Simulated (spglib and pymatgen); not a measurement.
Ca2LaSbO6: a form to analyse

Consider the following.

```
CELL_PARAMETERS angstrom
      5.77583     0.00000     0.00000
      0.00000     5.94735     0.00000
     -5.70482     0.00000     8.34414
ATOMIC_POSITIONS crystal
  Ca 0.76408 0.55171 0.25280
  Ca 0.23592 0.44829 0.74720
  Ca 0.23592 0.05171 0.24720
  Ca 0.76408 0.94829 0.75280
  La 0.50000 0.50000 0.50000
  La 0.50000 0.00000 0.00000
  Sb 0.00000 0.00000 0.50000
  Sb 0.00000 0.50000 0.00000
  O  0.22382 0.82783 0.43787
  O  0.77618 0.17217 0.56213
  O  0.77618 0.32783 0.06213
  O  0.22382 0.67217 0.93787
  O  0.90482 0.78962 0.06465
  O  0.09518 0.21038 0.93535
  O  0.09518 0.28962 0.43535
  O  0.90482 0.71038 0.56465
  O  0.65402 0.94664 0.27454
  O  0.34598 0.05336 0.72546
  O  0.34598 0.44664 0.22546
  O  0.65402 0.55336 0.77454
```

### Question
What is the symmetry of this crystal? Give space group, standard cell and sites.

### Answer
Monoclinic, point group 2/m, Pearson symbol mP20; the primitive cell holds 20 atoms. Sites, in one of the equivalent choices of origin:

Space group P2₁/c (No. 14); a = 5.7758 Å, b = 5.9473 Å, c = 10.1079 Å, α = γ = 90.00°, β = 124.36°

```
atom  site  symmetry       x       y       z
----  ----  --------  ------  ------  ------
Ca      4e         1  0.2359  0.0517  0.2472
La      2b        -1  0.5000  0.5000  0.5000
Sb      2c        -1  0.0000  0.0000  0.5000
O       4e         1  0.7762  0.3278  0.0621
O       4e         1  0.0952  0.2896  0.4354
O       4e         1  0.3460  0.4466  0.2255
```

Coordinates from mp-1106181 of the Materials Project (computed, not measured). By spglib and pymatgen, symprec 0.01 Å.
